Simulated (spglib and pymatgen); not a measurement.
This cell was written in a non-standard basis with a shifted origin.

```
CELL_PARAMETERS angstrom
      0.89616     7.45016     4.50936
      2.31431     3.37862    -6.04194
     -0.18173     4.38478    -2.02652
ATOMIC_POSITIONS crystal
  Cr 0.62681 0.09253 0.18848
  F  0.86256 0.60886 0.51938
  F  0.90739 0.29013 0.47455
  F  0.39106 0.57620 0.85758
  F  0.70979 0.93976 0.53885
  F  0.34623 0.89493 0.90241
  F  0.54383 0.24530 0.83811
  K  0.12681 0.09253 0.18848
```

### Question
Reduce this cell to its standard setting and name the space group.

### Answer
Trigonal, point group -3, Pearson symbol hR8; the primitive cell holds 8 atoms. Sites, in one of the equivalent choices of origin:

Space group R-3, hexagonal axes (No. 148); a = b = 7.2990 Å, c = 7.1040 Å, α = β = 90.00°, γ = 120.00°

```csv
atom,site,symmetry,x,y,z
K,3a,-3.,0.0000,0.0000,0.0000
Cr,3b,-3.,0.0000,0.0000,0.5000
F,18f,1,0.2420,0.4392,0.0222
```

Coordinates from mp-20076 of the Materials Project (computed, not measured). By spglib and pymatgen, symprec 0.01 Å.
